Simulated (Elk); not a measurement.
# Magnetic state of CdCo3N from several starts

Does CdCo3N prefer parallel or opposed moments, or none?

Method: PBE; all-electron APW+lo, Dirac cores, scalar-relativistic bands, in Elk 11.2.3 (patched build).

### 1. Starting point

It takes space group Pm-3m (No. 221, cubic). Conventional cell: a = 3.842 Å, b = 3.842 Å, c = 3.842 Å, α = 90.00°, β = 90.00°, γ = 90.00°. Nearest to Cd lie 12 Co at 2.72 Å. Nearest to Co lie 2 N at 1.92 Å. N has 6 Co at 1.92 Å nearest. Farther neighbours and most contacts between anions are not listed.

### 2. Start 1: ferro +++

Parallel moments need no larger cell; this start tests for a ferromagnetic state only.

The last three numbers of an atom's line are a seed field in its sphere. It points against the wanted moment and shrinks by the factor reducebf each loop.

Input file elk.in:

```
tasks
  0

xctype
  20

rgkmax
  7.0

nempty
  12

swidth
  0.005

reducebf
  0.5

epsengy
  1e-05

maxscl
  100

lmaxi
  2

spinpol
  .true.

sppath
  './'

avec
  7.26013879820 0.00000000000 0.00000000000
  0.00000000000 7.26013879820 0.00000000000
  0.00000000000 0.00000000000 7.26013879820

atoms
  3
  'Cd.in'
  1
  0.0000000000 0.0000000000 0.0000000000   0.000000 0.000000 0.000000
  'Co.in'
  3
  0.0000000000 0.5000000000 0.5000000000   0.000000 0.000000 -0.100000
  0.5000000000 0.0000000000 0.5000000000   0.000000 0.000000 -0.100000
  0.5000000000 0.5000000000 0.0000000000   0.000000 0.000000 -0.100000
  'N.in'
  1
  0.5000000000 0.5000000000 0.5000000000   0.000000 0.000000 0.000000

ngridk
  6 6 6
```

On the command line:

```
$ OMP_NUM_THREADS=4 elk
```

Numbers of over 12 decimals in the logs are rounded to 6 here.

The log of the run:

```text
Warning(gndstate): core states of species 1 leak from the muffin-tin :   0.2473497505E-03
Warning(gndstate): core states of species 2 leak from the muffin-tin :   0.2871180900E-02

--- INFO.OUT ---
┌─────────────────────────┐
│ Elk code version 11.2.3 │
└─────────────────────────┘

All units are atomic (Hartree, Bohr, etc.)

┌─────────────────────────────────────────────────┐
│ Ground-state run starting from atomic densities │
└─────────────────────────────────────────────────┘

Lattice vectors :
   7.260138798       0.000000000       0.000000000
   0.000000000       7.260138798       0.000000000
   0.000000000       0.000000000       7.260138798

Reciprocal lattice vectors :
  0.8654359761       0.000000000       0.000000000
   0.000000000      0.8654359761       0.000000000
   0.000000000       0.000000000      0.8654359761

Unit cell volume      :    382.6791236
Brillouin zone volume :   0.6481937429

Muffin-tin inner radius fraction :   0.1000000000E-01

Nuclei treated as point charges

Species : 1 (Cd)
 parameters loaded from : Cd.in
 name : cadmium
 nuclear charge    :   -48.00000000
 electronic charge :    48.00000000
 atomic mass :    204912.7176
 muffin-tin radius :    2.600000000
 number of radial points in muffin-tin :   1193
 inner part over the whole radius :   0.9972693929E-02
 number on inner part of muffin-tin    :    850
 approximate nuclear radius :   0.8708852602E-04
 number of mesh points to nuclear radius :    426
 atomic positions (lattice), magnetic fields (Cartesian) :
  1 :   0.00000000  0.00000000  0.00000000    0.00000000  0.00000000  0.00000000

Species : 2 (Co)
 parameters loaded from : Co.in
 name : cobalt
 nuclear charge    :   -27.00000000
 electronic charge :    27.00000000
 atomic mass :    107428.6517
 muffin-tin radius :    2.045753942
 number of radial points in muffin-tin :    993
 inner part over the whole radius :   0.9999440193E-02
 number on inner part of muffin-tin    :    698
 approximate nuclear radius :   0.7243775530E-04
 number of mesh points to nuclear radius :    337
 atomic positions (lattice), magnetic fields (Cartesian) :
  1 :   0.00000000  0.50000000  0.50000000    0.00000000  0.00000000 -0.10000000
  2 :   0.50000000  0.00000000  0.50000000    0.00000000  0.00000000 -0.10000000
  3 :   0.50000000  0.50000000  0.00000000    0.00000000  0.00000000 -0.10000000

Species : 3 (N)
 parameters loaded from : N.in
 name : nitrogen
 nuclear charge    :   -7.000000000
 electronic charge :    7.000000000
 atomic mass :    25532.65216
 muffin-tin radius :    1.534315457
 number of radial points in muffin-tin :    593
 inner part over the whole radius :   0.9930328995E-02
 number on inner part of muffin-tin    :    405
 approximate nuclear radius :   0.4939692610E-04
 number of mesh points to nuclear radius :    171
 atomic positions (lattice), magnetic fields (Cartesian) :
  1 :   0.50000000  0.50000000  0.50000000    0.00000000  0.00000000  0.00000000

Total number of atoms per unit cell :    5
Total muffin-tin volume :    196.3414967
 ratio of muffin-tin to unit cell volume :   0.5130708331

Spin treatment :
 spin-polarised
 global magnetic field (Cartesian) :    0.000000000       0.000000000       0.000000000
 collinear magnetisation in z-direction

Number of Bravais lattice symmetries :   48
Number of crystal symmetries         :   48
Crystal has inversion symmetry
Real symmetric eigensolver will be used

k-point grid :      6     6     6
k-point offset :    0.000000000       0.000000000       0.000000000
k-point set is reduced with full crystal symmetry group
Total number of k-points :       20

Muffin-tin radius times maximum |G+k| :    7.000000000
 using average radius
Maximum |G+k| for APW functions       :    3.407461097
Maximum (1/2)|G+k|²                   :    5.805395564
Maximum |G| for potential and density :    12.00000000
Constant for pseudocharge density :    8
 order of it for each species :   15  15  15
 order of it for pair densities of each species (exact exchange by exxq0 0: 15) :   15   9   4
Radial integration step length :    1

G-vector grid sizes :     28    28    28
Number of G-vectors :    11075

Maximum angular momentum used for
 APW functions            :    8
 outer part of muffin-tin :    6
 inner part of muffin-tin :    2

Total nuclear charge    :   -136.0000000
Total core charge       :    68.00000000
Total valence charge    :    68.00000000
Total excess charge     :    0.000000000
Total electronic charge :    136.0000000

Effective Wigner radius, rₛ :   0.8757949117

Number of empty states         :     60
Total number of valence states :    190
Total number of core states    :     68

Third-order local-orbitals added for an l without core states : T
Total number of local-orbitals :     91

Exchange-correlation functional :     20     0     0
 Perdew-Burke-Ernzerhof, Phys. Rev. Lett. 77, 3865 (1996)
 gradient requirement :    1
 generalised gradient approximation (GGA)

Smearing type :    3
 Fermi-Dirac
Smearing width :   0.5000000000E-02
Effective electronic temperature (K) :    1578.875124

Mixing type :    3
 Broyden mixing, J. Phys. A: Math. Gen. 17, L317 (1984)

Kohn-Sham potential initialised from atomic data

┌──────────────────────────────┐
│ Self-consistent loop started │
└──────────────────────────────┘

┌─────────────────┐
│ Loop number : 1 │
└─────────────────┘

Energies :
 Fermi                       :     0.218544
 sum of occupied eigenvalues :     -5801.7679462108
 electron kinetic            :      10162.296029162
 core electron kinetic       :      9563.3321762187
 Coulomb                     :     -19653.421079616
 Coulomb potential           :     -15513.283365574
 nuclear-nuclear             :     -1419.1641399658
 electron-nuclear            :     -21000.929852896
 Hartree                     :      2766.6729132452
 Madelung                    :     -11896.779396829
 xc potential                :     -450.49547149146
 xc effective B-field        :    -0.175048
 external B-field            :      0.000000
 exchange                    :     -334.39762529291
 correlation                 :     -6.661941
 electron entropic           :    -0.12608444802160E-01
 total energy                :     -9832.1972253580
 (external B-field energy excluded from total)

Density of states at Fermi energy :    159.6071509
 (states/Hartree/unit cell)

Estimated indirect band gap :   0.9355361152E-03
 from k-point 4 to k-point 3
Estimated direct band gap   :   0.1321298553E-02
 at k-point 4

Charges :
 core                        :    68.00000000
 valence                     :    68.00000000
 interstitial                :    6.904762622
 muffin-tins (core leakage)
  species : 1 (Cd)
[...]
species : 3 (N)
   atom 1                    :   0.8878488787E-02
 total in muffin-tins        :    4.753501249
 total moment                :    4.457124099

┌─────────────────┐
│ Loop number : 2 │
└─────────────────┘

Energies :
 Fermi                       :     0.220416
 sum of occupied eigenvalues :     -5801.6948455380
 electron kinetic            :      10159.820914606
 core electron kinetic       :      9561.6652476792
 Coulomb                     :     -19653.441489643
 Coulomb potential           :     -15513.161370124
 nuclear-nuclear             :     -1419.1641399658
 electron-nuclear            :     -21001.087640590
 Hartree                     :      2766.8102909129
 Madelung                    :     -11896.860804581
 xc potential                :     -448.09843200968
 xc effective B-field        :    -0.174520
 external B-field            :      0.000000
 exchange                    :     -334.38379563616
 correlation                 :     -6.662424
 electron entropic           :    -0.12545092398668E-01
 total energy                :     -9834.6793398235
 (external B-field energy excluded from total)

Density of states at Fermi energy :    158.9329722
 (states/Hartree/unit cell)

Estimated indirect band gap :   0.5634241192E-03
 from k-point 3 to k-point 7
Estimated direct band gap   :   0.1707108282E-02
 at k-point 4

Charges :
 core                        :    68.00000000
 valence                     :    68.00000000
 interstitial                :    6.917830646
 muffin-tins (core leakage)
  species : 1 (Cd)
   atom 1                    :    46.38654984     (  0.2695899506E-03)
  species : 2 (Co)
   atom 1                    :    25.45989454     (  0.2897207797E-02)
   atom 2                    :    25.45989454     (  0.2897207797E-02)
   atom 3                    :    25.45989454     (  0.2897207797E-02)
  species : 3 (N)
   atom 1                    :    6.315935906     (  0.2798718782E-05)
 total in muffin-tins        :    129.0821694
 total calculated charge     :    135.9903566
 total charge                :    136.0000000
 error                       :   0.9643353680E-02

Moments :
 interstitial                :  -0.2952413628
 muffin-tins
  species : 1 (Cd)
   atom 1                    :  -0.1249412965
  species : 2 (Co)
   atom 1                    :    1.620065911
   atom 2                    :    1.620065911
   atom 3                    :    1.620065911
  species : 3 (N)
   atom 1                    :   0.8151897848E-02
 total in muffin-tins        :    4.743408334
 total moment                :    4.448166971

RMS change in Kohn-Sham potential (target) :    4.017296063     (  0.1000000000E-05)
Absolute change in total energy (target)   :    2.482114465     (  0.1000000000E-04)

[... loops 3 to 19 left out ...]

┌──────────────────┐
│ Loop number : 20 │
└──────────────────┘

Energies :
 Fermi                       :     0.342055
 sum of occupied eigenvalues :     -5787.7222270946
 electron kinetic            :      10164.082684866
 core electron kinetic       :      9563.0525486313
 Coulomb                     :     -19654.430554075
 Coulomb potential           :     -15508.323059133
 nuclear-nuclear             :     -1419.1641399658
 electron-nuclear            :     -21007.783180913
 Hartree                     :      2772.5167668032
 Madelung                    :     -11900.269024509
 xc potential                :     -443.39523762289
 xc effective B-field        :    -0.86615143991642E-01
 external B-field            :      0.000000
 exchange                    :     -334.13556125328
 correlation                 :     -6.679153
 electron entropic           :    -0.10815042594815E-01
 total energy                :     -9831.1733982957
 (external B-field energy excluded from total)

Density of states at Fermi energy :    129.6102260
 (states/Hartree/unit cell)

Estimated indirect band gap :   0.1278091985E-02
 from k-point 4 to k-point 17
Estimated direct band gap   :   0.3917507623E-02
 at k-point 8

Charges :
 core                        :    68.00000000
 valence                     :    68.00000000
 interstitial                :    7.150863975
 muffin-tins (core leakage)
  species : 1 (Cd)
   atom 1                    :    46.92326154     (  0.2473497449E-03)
  species : 2 (Co)
   atom 1                    :    25.39043249     (  0.2871181139E-02)
   atom 2                    :    25.39043249     (  0.2871181139E-02)
   atom 3                    :    25.39043249     (  0.2871181139E-02)
  species : 3 (N)
   atom 1                    :    5.754577025     (  0.2822893305E-05)
 total in muffin-tins        :    128.8491360
 total calculated charge     :    135.9904670
 total charge                :    136.0000000
 error                       :   0.9533032226E-02

Moments :
 interstitial                :  -0.7775218946E-01
 muffin-tins
  species : 1 (Cd)
   atom 1                    :  -0.6042547450E-01
  species : 2 (Co)
   atom 1                    :    1.100950257
   atom 2                    :    1.100950257
   atom 3                    :    1.100950257
  species : 3 (N)
   atom 1                    :   0.7390519617E-01
 total in muffin-tins        :    3.316330494
 total moment                :    3.238578305

RMS change in Kohn-Sham potential (target) :   0.3107898149E-06 (  0.1000000000E-05)
Absolute change in total energy (target)   :   0.3254677722E-05 (  0.1000000000E-04)

Convergence targets achieved

┌──────────────────┐
│ Loop number : 21 │
└──────────────────┘

Energies :
 Fermi                       :     0.342055
 sum of occupied eigenvalues :     -5787.7222313303
 electron kinetic            :      10164.082693763
 core electron kinetic       :      9563.0525450650
 Coulomb                     :     -19654.430567054
 Coulomb potential           :     -15508.323051565
 nuclear-nuclear             :     -1419.1641399658
 electron-nuclear            :     -21007.783214593
 Hartree                     :      2772.5167875045
 Madelung                    :     -11900.269041272
 xc potential                :     -443.39525833797
 xc effective B-field        :    -0.86615550127261E-01
 external B-field            :      0.000000
 exchange                    :     -334.13556284287
 correlation                 :     -6.679153
 electron entropic           :    -0.10815062172957E-01
 total energy                :     -9831.1734039737
 (external B-field energy excluded from total)

Density of states at Fermi energy :    129.6106206
 (states/Hartree/unit cell)

Estimated indirect band gap :   0.1278110852E-02
 from k-point 4 to k-point 17
Estimated direct band gap   :   0.3917468323E-02
 at k-point 8

Charges :
 core                        :    68.00000000
 valence                     :    68.00000000
 interstitial                :    7.150863444
 muffin-tins (core leakage)
  species : 1 (Cd)
   atom 1                    :    46.92326128     (  0.2473497505E-03)
  species : 2 (Co)
   atom 1                    :    25.39043283     (  0.2871180900E-02)
   atom 2                    :    25.39043283     (  0.2871180900E-02)
   atom 3                    :    25.39043283     (  0.2871180900E-02)
  species : 3 (N)
   atom 1                    :    5.754576792     (  0.2822892703E-05)
 total in muffin-tins        :    128.8491366
 total calculated charge     :    135.9904670
 total charge                :    136.0000000
 error                       :   0.9533030954E-02

Moments :
 interstitial                :  -0.7775249800E-01
 muffin-tins
  species : 1 (Cd)
   atom 1                    :  -0.6042588391E-01
  species : 2 (Co)
   atom 1                    :    1.100953491
   atom 2                    :    1.100953491
   atom 3                    :    1.100953491
  species : 3 (N)
   atom 1                    :   0.7390537901E-01
 total in muffin-tins        :    3.316339967
 total moment                :    3.238587469

┌──────────────────────────────┐
│ Self-consistent loop stopped │
└──────────────────────────────┘

Warning : core states of species 1 leak from the muffin-tin :   0.2473497505E-03

Warning : core states of species 2 leak from the muffin-tin :   0.2871180900E-02

Wrote STATE.OUT
```

Wall time 2 min (4 threads of Arm Neoverse V1, shared host); peak memory 0.43 GiB.

Spin moment in the muffin-tin sphere by atom:

```tsv
atom	spin moment in the muffin-tin sphere (μB)
Cd1	-0.06
Co2	1.10
Co3	1.10
Co4	1.10
N5	0.07
```

Read from the output:

* density of states at the Fermi level: 4.763 states/eV/cell
* moment between the spheres: -0.07775 μB
* magnetization: 3.239 μB
* final state: ferromagnetic

After 21 cycles the largest moment stands at 1.10 μB.

(Part 1 of 2 ends here.)

[Logs and program files are shortened in this print: banners, set-up blocks, solver, clock and traceback lines can be left out without a mark of their own.]

[Logs are printed without paths, hosts, clocks, repeated set-up lines and the standing remarks that a program may print on its own settings, such as how far it seeks lower states.]

[Hosts, paths, dates, database ids (printed as entryN), source tags and the programs' standing remarks are cut or masked in the printed files.]

[Where a cell is said to come from a database of computed structures, the database is the Materials Project.]
